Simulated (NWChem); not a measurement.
|  | SMILES | formula | geometry optimised at |
|---|---|---|---|
| A | C=[CH][Al]([F])[F] | C2H3AlF2 | PBE0/def2-SVP |
| B | C(#CC)C=C | C5H6 | PBE0/def2-SVP |
| C | C[O][SnH]([F])[F] | CH4F2OSn | PBE0/def2-SVP |
| D | ClC(C=C)=C | C4H5Cl | PBE0/def2-SVP |

Task: Rank by dipole moment, lowest first, as NWChem gives it at KT2/def2-SVP; def2 core potentials past Kr. Flexible species stand in one conformer each, which need not be the lowest.

Result: B (0.76 D), D (1.25 D), C (1.87 D), A (2.36 D)
